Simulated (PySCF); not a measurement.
SiClI3, SMILES Cl[Si](I)(I)I.

Coordinates come from a PBE-D3(BJ)/def2-SVP optimisation. The def2 effective core potentials stand for the cores of I; spin–orbit coupling is left out.

All values below come from PBE/def2-TZVP run with PySCF.

Symmetry labels are those of the subgroup Cs that the program uses (full group C3v).

Computed valence orbital energies around the gap with their symmetry:
```
orbital  symmetry  energy (eV)
-------  --------  -----------
HOMO−7         A'        -8.27
HOMO−6         A"        -8.27
HOMO−5         A'        -7.40
HOMO−4         A'        -7.32
HOMO−3         A"        -7.32
HOMO−2         A"        -6.82
HOMO−1         A'        -6.82
HOMO           A"        -6.63
LUMO           A'        -3.34
LUMO+1         A"        -1.57
LUMO+2         A'        -1.57
LUMO+3         A'        -1.33
```
